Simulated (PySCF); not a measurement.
Gas-phase reaction: 2 TaBr₅ + 5 F₂ ⇌ 2 TaF₅ + 5 Br₂

Method: PySCF energies plus ideal-gas RRHO corrections (1 bar). † marks an energy on the PBE0/def2-TZVP geometry and frequencies; other levels use their own. MP2 freezes the core. All species are closed-shell singlets. Ta: scalar-relativistic def2 core potential, no spin-orbit coupling. Br: all electrons, no relativistic terms. MP2 isn't extrapolated to the basis-set limit; its ΔH°(298 K) is -2468.6 kJ in def2-SVP and -2440.3 kJ in def2-TZVPP. The harmonic model lacks anharmonicity and excited electronic states, which grow with temperature; levels with a mode under 35 cm⁻¹ are left out. Soft modes under 120 cm⁻¹ make the harmonic entropy rough for TaBr₅, TaF₅.

```
level               ΔE electronic, kJ  ΔH°(298 K), kJ  ΔS°(298 K), J/K  ΔG°(800 K), kJ
------------------  -----------------  --------------  ---------------  --------------
HF/def2-TZVP†                   -2775           -2774              -12           -2762
M06-2X/def2-TZVP†               -2537           -2536              -12           -2525
MP2/def2-SVP†                   -2470           -2469              -12           -2457
PBE/def2-TZVP†                  -2416           -2415              -12           -2404
PBE0/def2-TZVP                  -2474           -2473              -12           -2462
r2SCAN/def2-TZVP†               -2472           -2471              -12           -2460
LDA/def2-TZVP†                  -2443           -2442              -12           -2430
ωB97M-V/def2-TZVP†              -2529           -2528              -12           -2516
```
ΔH° is lowest at HF/def2-TZVP† and highest at PBE/def2-TZVP†. No reference value is set beside these.
